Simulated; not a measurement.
## KYBeF6 (P2_1/m): the host for defect calculations

Before any defect goes in: KYBeF6 (P2_1/m) at rest, and how it screens a charge.

Main program and level: unnamed code; plane-wave PAW DFT, PBEsol; relaxation of the host's cell and atoms; PAW set soft_1, in the first sound run; inputs show where later runs differ.

Report form: the programs' logs are mostly left out.

## (1) The starting structure

It takes space group P2_1/m (No. 11, monoclinic). Conventional cell: a = 6.464 Å, b = 5.866 Å, c = 7.134 Å, α = 90.00°, β = 112.90°, γ = 90.00°. Nearest to K lie 12 F at 2.78 to 3.29 Å. Y has 8 F at 2.26 to 2.43 Å nearest. Nearest to Be lie 4 F at 1.55 to 1.57 Å. Nearest to F lie 1 Be at 1.57 Å and 1 Y at 2.26 Å and 2 K at 3.07 to 3.11 Å. Nearest to F lie 1 Be at 1.55 Å and 1 Y at 2.29 Å and 1 K at 3.29 Å. Nearest to F lie 2 Y at 2.29 Å and 2 K at 2.78 to 2.84 Å. Farther neighbours and most contacts between anions are not listed.

## (2) Host cell relaxation

Cell and atoms are relaxed together, until forces and stress fall under their thresholds.

File cell/input.yaml:

```yaml
crystal:
  lattice:
    - [6.463657, 0.0, 0.0]
    - [0.0, 5.865572, 0.0]
    - [-2.775742, 0.0, 6.571357]
  atoms:
    - { symbol: K, position: [0.071003, 0.25, 0.203523] }
    - { symbol: K, position: [0.928997, 0.75, 0.796477] }
    - { symbol: "Y", position: [0.388231, 0.25, 0.819195] }
    - { symbol: "Y", position: [0.611769, 0.75, 0.180805] }
    - { symbol: Be, position: [0.767715, 0.25, 0.535906] }
    - { symbol: Be, position: [0.232285, 0.75, 0.464094] }
    - { symbol: F, position: [0.767992, 0.4648, 0.405448] }
    - { symbol: F, position: [0.232008, 0.5352, 0.594552] }
    - { symbol: F, position: [0.232008, 0.9648, 0.594552] }
    - { symbol: F, position: [0.767992, 0.0352, 0.405448] }
    - { symbol: F, position: [0.558953, 0.25, 0.591444] }
    - { symbol: F, position: [0.441047, 0.75, 0.408556] }
    - { symbol: F, position: [0.679692, 0.498854, 0.96563] }
    - { symbol: F, position: [0.320308, 0.501146, 0.03437] }
    - { symbol: F, position: [0.320308, 0.998854, 0.03437] }
    - { symbol: F, position: [0.679692, 0.001146, 0.96563] }
    - { symbol: F, position: [0.986422, 0.25, 0.736194] }
    - { symbol: F, position: [0.013578, 0.75, 0.263806] }
basis:
  ecutwfc: 420
  xc_grid: 2
hamiltonian:
  xc: pbesol
  pseudopotentials: { kind: paw, paw: { folder: soft_1 }, xc_functional: pbe }
kpoints:
  mp_grid: { grid: [5, 5, 4] }
scf:
  occupations: { method: fixed }
  max_iter: 100
relax:
  f_tol: 0.005
  max_steps: 60
  cell: {}
output:
  forces: true
  stress: true
checkpoint:
  write: "../cell.run"
  compress: false
  write_wavefunctions: false
  write_every: 100000
```

Run with:

```
$ dft run input.yaml --threads 8 --pin off --max-ram 15073MiB --backend cpu --events-out ev --progress --plain --runs-dir out
```

It took 77 s on 8 threads of Arm Neoverse N1, shared host; peak memory 1.4 GiB.

Relaxation path:

| step | energy less that of the first step (eV) | largest force component (eV/Å) | pressure (GPa) | volume (Å³) |
| --- | --- | --- | --- | --- |
| 1 | 0.0000 | 0.2456 | -3.60 | 249.14 |
| 2 | -0.1467 | 0.2246 | 0.72 | 234.65 |
| 3 | -0.1569 | 0.0819 | -0.18 | 238.17 |
| 4 | -0.1595 | 0.0254 | -0.10 | 237.70 |
| 5 | -0.1598 | 0.0265 | 0.01 | 237.56 |
| 6 | -0.1602 | 0.0085 | -0.01 | 237.44 |
| 7 | -0.1602 | 0.0025 | 0.00 | 237.47 |
| 8 | -0.1422 | 0.0025 | -0.19 | 237.47 |
| 9 | -0.1446 | 0.0059 | 0.00 | 236.61 |
| 10 | -0.1448 | 0.0040 | 0.01 | 236.54 |
| 11* | -0.1427 | 0.0040 | 0.00 | 236.54 |

Relaxation steps marked * repeat the geometry before them on a plane-wave basis chosen anew for their cell, so energy and pressure can jump there. The log counts 2 steps on a newly chosen plane-wave basis, not all of them marked here; energy and pressure can jump at such steps.

The run keeps the 4 symmetry operations that it works with, so distortions that break them were not tested.

| cell as run | before | after | change |
| --- | --- | --- | --- |
| a (Å) | 6.464 | 6.338 | -1.9 % |
| b (Å) | 5.866 | 5.789 | -1.3 % |
| c (Å) | 7.134 | 6.998 | -1.9 % |
| β (°) | 112.90 | 112.89 | -0.0 % |
| volume (Å³/atom) | 13.84 | 13.14 | -5.1 % |

The atoms that moved most (Å, as changes of fractional coordinates times the final cell):

| atom | dx | dy | dz | length |
| --- | --- | --- | --- | --- |
| F17 | 0.006 | 0.000 | 0.028 | 0.029 |
| F18 | -0.006 | 0.000 | -0.028 | 0.029 |
| F12 | 0.018 | 0.000 | 0.009 | 0.020 |
| F11 | -0.018 | 0.000 | -0.009 | 0.020 |
| K2 | 0.018 | 0.000 | -0.004 | 0.018 |
| K1 | -0.018 | 0.000 | 0.004 | 0.018 |
| F7 | 0.014 | 0.005 | -0.002 | 0.015 |
| F10 | 0.014 | -0.005 | -0.002 | 0.015 |

The relaxed structure:

```
K Y Be F
1.0
     6.33762    0.00000   -0.00008
     0.00000    5.78907    0.00000
    -2.72169    0.00000    6.44732
K Y Be F
2 2 2 12
Direct
  0.06849 0.25000 0.20420
  0.93151 0.75000 0.79580
  0.38791 0.25000 0.82048
  0.61209 0.75000 0.17952
  0.76839 0.25000 0.53699
  0.23161 0.75000 0.46301
  0.77011 0.46569 0.40511
  0.22989 0.53431 0.59489
  0.22989 0.96569 0.59489
  0.77011 0.03431 0.40511
  0.55553 0.25000 0.59006
  0.44447 0.75000 0.40994
  0.68056 0.49814 0.96481
  0.31944 0.50186 0.03519
  0.31944 0.99814 0.03519
  0.68056 0.00186 0.96481
  0.98923 0.25000 0.74059
  0.01077 0.75000 0.25941
```

Numbers from this step:

```yaml
pressure: -0.003915 GPa
```

The relaxation ends with a largest force component of 0.0040 eV/Å and a pressure of 0.00 GPa.

## (3) Dielectric tensors of the host

The response to a uniform electric field gives the electronic dielectric tensor.

This step: plane-wave PAW DFPT, PBEsol; dielectric tensors, Born charges and zone-centre modes of the host; PAW set soft_1.

File eps/input.yaml:

```yaml
crystal:
  lattice:
    - [6.3376201616, 0.0, -7.50202e-05]
    - [0.0, 5.7890707191, 0.0]
    - [-2.7216932221, 0.0, 6.4473155707]
  atoms:
    - { symbol: K, position: [0.0684865047, 0.25, 0.2041958831] }
    - { symbol: K, position: [0.9315134953, 0.75, 0.7958041169] }
    - { symbol: "Y", position: [0.3879122954, 0.25, 0.8204750034] }
    - { symbol: "Y", position: [0.6120877046, 0.75, 0.1795249966] }
    - { symbol: Be, position: [0.7683917901, 0.25, 0.5369881581] }
    - { symbol: Be, position: [0.2316082099, 0.75, 0.4630118419] }
    - { symbol: F, position: [0.7701087288, 0.4656889228, 0.4051056065] }
    - { symbol: F, position: [0.2298912712, 0.5343110772, 0.5948943935] }
    - { symbol: F, position: [0.2298912712, 0.9656889228, 0.5948943935] }
    - { symbol: F, position: [0.7701087288, 0.0343110772, 0.4051056065] }
    - { symbol: F, position: [0.5555345005, 0.25, 0.5900621254] }
    - { symbol: F, position: [0.4444654995, 0.75, 0.4099378746] }
    - { symbol: F, position: [0.6805620537, 0.4981365697, 0.9648059924] }
    - { symbol: F, position: [0.3194379463, 0.5018634303, 0.0351940076] }
    - { symbol: F, position: [0.3194379463, 0.9981365697, 0.0351940076] }
    - { symbol: F, position: [0.6805620537, 0.0018634303, 0.9648059924] }
    - { symbol: F, position: [0.9892282173, 0.25, 0.7405901043] }
    - { symbol: F, position: [0.0107717827, 0.75, 0.2594098957] }
basis:
  ecutwfc: 420
hamiltonian:
  xc: pbesol
  pseudopotentials: { kind: paw, paw: { folder: soft_1 }, xc_functional: pbe }
kpoints:
  mp_grid: { grid: [4, 4, 4] }
scf:
  occupations: { method: fixed }
  max_iter: 100
phonons:
  method: dfpt
  dielectric: true
  rigid_motions: translations
```

Wall time 11 min (8 threads); peak memory 3.4 GiB.

Electronic dielectric tensor:

```
2.20 0.00 0.00
0.00 2.26 0.00
0.00 0.00 2.20
```

Static dielectric tensor:

```
7.71 0.00 0.52
0.00 8.84 0.00
0.52 0.00 8.61
```

The principal values of the electronic dielectric tensor are 2.20, 2.20 and 2.26. The principal values of the static dielectric tensor are 7.47, 8.84 and 8.84.

## (4) Primitive cell on a dense mesh

A dense mesh gives the host's converged energy, against which the supercell's sampling is tested.

This step: plane-wave PAW DFT, PBEsol; single point of the host's primitive cell on a dense mesh; PAW set soft_1.

dense/input.yaml, as its differences from eps/input.yaml of step 3:

```diff
@@ -26,2 +26,3 @@
   ecutwfc: 420
+  xc_grid: 2
 hamiltonian:
@@ -30,9 +31,5 @@
 kpoints:
-  mp_grid: { grid: [4, 4, 4] }
+  mp_grid: { grid: [5, 5, 4] }
 scf:
-  occupations: { method: fixed }
-  max_iter: 100
-phonons:
-  method: dfpt
-  dielectric: true
-  rigid_motions: translations
+  occupations: { method: fermi_dirac, width: 0.01 }
+  max_iter: 80
```

Wall time 9.5 s (8 threads); peak memory 1.3 GiB.

## (5) Self-consistent run

This step: plane-wave PAW DFT, PBEsol; single point of the defect-free supercell, a test of its k-points; PAW set soft_1.

System of this step: KYBeF6 (P2_1/m). It takes space group P2_1/m (No. 11, monoclinic). Conventional cell: a = 6.338 Å, b = 5.789 Å, c = 6.998 Å, α = 90.00°, β = 112.89°, γ = 90.00°. Nearest to K lie 12 F at 2.74 to 3.22 Å. Nearest to Y lie 8 F at 2.23 to 2.37 Å. Be has 4 F at 1.53 to 1.56 Å nearest. Nearest to F lie 1 Be at 1.56 Å and 1 Y at 2.23 Å and 2 K at 3.01 to 3.03 Å. Nearest to F lie 1 Be at 1.53 Å and 1 Y at 2.25 Å and 1 K at 3.22 Å. Nearest to F lie 2 Y at 2.25 Å and 2 K at 2.74 to 2.78 Å. Farther neighbours and most contacts between anions are not listed.

File pristine.sampling/input.yaml:

```yaml
crystal:
  lattice:
    - [-2.7216932221, 5.7890707191, 6.4473155707]
    - [3.6159269395, 0.0, 6.4472405506]
    - [6.3376201616, 5.7890707191, -7.50202e-05]
  atoms:
    - { symbol: K, position: [0.1928546892, 0.0113411939, 0.0571453108] }
    - { symbol: K, position: [0.6928546892, 0.5113411939, 0.5571453108] }
    - { symbol: K, position: [0.3071453108, 0.4886588061, 0.4428546892] }
    - { symbol: K, position: [0.8071453108, 0.9886588061, 0.9428546892] }
    - { symbol: "Y", position: [0.341281354, 0.4791936494, 0.908718646] }
    - { symbol: "Y", position: [0.841281354, 0.9791936494, 0.408718646] }
    - { symbol: "Y", position: [0.158718646, 0.0208063506, 0.591281354] }
    - { symbol: "Y", position: [0.658718646, 0.5208063506, 0.091281354] }
    - { symbol: Be, position: [0.009298184, 0.5276899741, 0.240701816] }
    - { symbol: Be, position: [0.509298184, 0.0276899741, 0.740701816] }
    - { symbol: Be, position: [0.490701816, 0.9723100259, 0.259298184] }
    - { symbol: Be, position: [0.990701816, 0.4723100259, 0.759298184] }
    - { symbol: F, position: [0.0503429002, 0.3547627063, 0.4153460226] }
    - { symbol: F, position: [0.5503429002, 0.8547627063, 0.9153460226] }
    - { symbol: F, position: [0.4496570998, 0.1452372937, 0.0846539774] }
    - { symbol: F, position: [0.9496570998, 0.6452372937, 0.5846539774] }
    - { symbol: F, position: [0.1653460226, 0.4295483709, 0.8003429002] }
    - { symbol: F, position: [0.6653460226, 0.9295483709, 0.3003429002] }
    - { symbol: F, position: [0.3346539774, 0.0704516291, 0.6996570998] }
    - { symbol: F, position: [0.8346539774, 0.5704516291, 0.1996570998] }
    - { symbol: F, position: [0.1422638125, 0.447798313, 0.1077361875] }
    - { symbol: F, position: [0.6422638125, 0.947798313, 0.6077361875] }
    - { symbol: F, position: [0.3577361875, 0.052201687, 0.3922638125] }
    - { symbol: F, position: [0.8577361875, 0.552201687, 0.8922638125] }
    - { symbol: F, position: [0.3911902542, 0.5736157382, 0.1069463155] }
    - { symbol: F, position: [0.8911902542, 0.0736157382, 0.6069463155] }
    - { symbol: F, position: [0.1088097458, 0.9263842618, 0.3930536845] }
    - { symbol: F, position: [0.6088097458, 0.4263842618, 0.8930536845] }
    - { symbol: F, position: [0.3569463155, 0.6782476921, 0.6411902542] }
    - { symbol: F, position: [0.8569463155, 0.1782476921, 0.1411902542] }
    - { symbol: F, position: [0.1430536845, 0.8217523079, 0.8588097458] }
    - { symbol: F, position: [0.6430536845, 0.3217523079, 0.3588097458] }
    - { symbol: F, position: [0.5006809435, 0.2399091608, 0.7493190565] }
    - { symbol: F, position: [1.0006809435, 0.7399091608, 0.2493190565] }
    - { symbol: F, position: [-0.0006809435, 0.2600908392, 0.7506809435] }
    - { symbol: F, position: [0.4993190565, 0.7600908392, 0.2506809435] }
basis:
  ecutwfc: 420
  xc_grid: 2
hamiltonian:
  xc: pbesol
  pseudopotentials: { kind: paw, paw: { folder: soft_1 }, xc_functional: pbe }
kpoints:
  mp_grid: { grid: [1, 1, 1], shift: [0.25, 0.25, 0.25] }
scf:
  occupations: { method: fermi_dirac, width: 0.01 }
  max_iter: 80
```

It took 2.5 s on 8 threads; peak memory 0.78 GiB; 16 s of CPU time.

Numbers from this step:

- energy over dense mesh: 7.91e-4 eV/atom

## (6) Defect free supercell relaxed from its symmetric sites

This cell, the one that will hold the defects, is built from the relaxed host. Its coarser k-points can move the atoms a little, so it is relaxed from the symmetric sites, as the reference for the test of stability.

This step: plane-wave PAW DFT, PBEsol; relaxation of the defect-free supercell from its symmetric sites; PAW set soft_1.

pristine.symmetric/input.yaml, as its differences from pristine.sampling/input.yaml of step 5:

```diff
@@ -53 +53,12 @@
   max_iter: 80
+output:
+  forces: true
+relax:
+  f_tol: 0.01
+  max_steps: 60
+  escape_saddle: false
+checkpoint:
+  write: "../pristine.symmetric.run"
+  compress: false
+  write_wavefunctions: false
+  write_every: 100000
```

Wall time 3.7 s (8 threads); peak memory 0.81 GiB.

No atom moved by 0.005 Å in the relaxation.

## (7) Defect free supercell relaxed from displaced atoms

This step: plane-wave PAW DFT, PBEsol; relaxation of the defect-free supercell from random displacements, a test of the host's stability; PAW set soft_1.

pristine.rattled/input.yaml, as its differences from pristine.symmetric/input.yaml of step 6:

```diff
@@ -57,6 +57,6 @@
   f_tol: 0.01
-  max_steps: 60
-  escape_saddle: false
+  max_steps: 120
+  random_displacement: { amplitude: 0.08, seed: 2183 }
 checkpoint:
-  write: "../pristine.symmetric.run"
+  write: "../pristine.rattled.run"
   compress: false
```

Run time: 20 s. Hardware: 8 threads; peak memory 0.8 GiB.

Step by step:

| step | energy less that of the first step (eV) | largest force component (eV/Å) |
| --- | --- | --- |
| 1 | 0.0000 | 1.7309 |
| 2 | -0.7784 | 1.0152 |
| 3 | -0.9945 | 0.1781 |
| 4 | -1.0173 | 0.0208 |
| 5 | -1.0175 | 0.0136 |
| 6 | -1.0177 | 0.0133 |
| 7 | -1.0178 | 0.0022 |

The atoms that moved most (Å, from the sites as typed, ahead of the random displacement, the mean shift of all atoms taken out):

| atom | dx | dy | dz | length |
| --- | --- | --- | --- | --- |
| F18 | -0.004 | -0.009 | 0.009 | 0.013 |
| F15 | 0.004 | -0.009 | -0.009 | 0.013 |
| F20 | 0.004 | 0.009 | -0.008 | 0.013 |
| F13 | -0.004 | 0.008 | 0.008 | 0.012 |
| F17 | -0.004 | -0.008 | 0.008 | 0.012 |
| F16 | 0.005 | -0.008 | -0.007 | 0.012 |
| F19 | 0.004 | 0.008 | -0.007 | 0.012 |
| F14 | -0.005 | 0.008 | 0.007 | 0.011 |

The relaxed structure:

```xyz
36
Lattice="-2.7217 5.7891 6.4473 3.6159 0.0000 6.4472 6.3376 5.7891 -0.0001" Properties=species:S:1:pos:R:3 pbc="T T T"
K    -0.1092    1.4579    1.3099
K     3.5068    7.2466    7.7568
K     3.7508    4.3524    5.1281
K     7.3664   10.1419   11.5753
Y     6.5754    7.2456    5.2850
Y     3.8537    7.2454   11.7324
Y     3.4037    4.3538    1.1526
Y     0.6819    4.3539    7.5999
Be    3.4210    1.4597    3.4572
Be    3.4207    7.2485    3.4571
Be    3.8363    4.3505    9.4278
Be    3.8367   10.1397    9.4279
F     3.7864    2.7149    2.6150
F     7.4021    8.5032    9.0614
F    -0.1451    3.0950    3.8221
F     3.4711    8.8849   10.2705
F     6.1843    5.5926    3.8384
F     3.4623    5.5917   10.2865
F     3.7949    6.0065    2.5995
F     1.0734    6.0072    9.0463
F     1.9285    1.4509    3.8011
F     5.5440    7.2398   10.2478
F     1.7129    4.3594    2.6367
F     5.3294   10.1485    9.0844
F     1.6997    2.8913    6.2176
F     1.6997    8.6802    6.2178
F     5.5577    2.9192    6.6672
F     5.5576    8.7085    6.6669
F     5.5575    5.7926    6.6734
F    -0.7802    5.7928    6.6738
F     8.0375    5.8069    6.2117
F     1.6999    5.8069    6.2115
F     4.2674    7.2467    4.7697
F     1.5462    7.2465   11.2170
F     5.7117    4.3527    1.6680
F     2.9895    4.3533    8.1153
```

The relaxation ends 28 meV an atom lower than the displaced start, with a largest force component of 0.0022 eV/Å.

## (8) Outcome

- primitive cell vectors, lengths: 6.338, 5.789, 6.998 Å
- electronic dielectric constant: principal values (2.20, 2.20, 2.26)
- static dielectric constant: principal values (7.47, 8.84, 8.84)
- gap on the k-mesh of the response run (PBEsol): 7.48 eV
- supercell relaxed in its symmetry less the displaced and relaxed one: 0.000 eV
- energy an atom at one point at (¼, ¼, ¼) less that on the dense mesh: 0.001 eV

Step 7: The energy fell by 1.018 eV from the randomly displaced start; against the sites as typed, F18 ends farthest off, by 0.01 Å, once the mean shift is taken out. The displaced cell ends within 0.01 eV of the symmetric one relaxed in its symmetry, so no lower structure shows in this supercell. The k-mesh can miss the band edges, so this gap is an upper bound at this level. All at zero temperature.

[Logs are printed without paths, hosts, clocks, repeated set-up lines and the standing remarks that a program may print on its own settings, such as how far it seeks lower states.]

[Hosts, paths, dates, database ids (printed as entryN), source tags and the programs' standing remarks are cut or masked in the printed files.]

[Runs of the host that timed out are not shown.]

[For some hosts the program warned that the k-mesh of the response run may be too coarse for force constants and the static dielectric constant; such warnings are not always shown.]
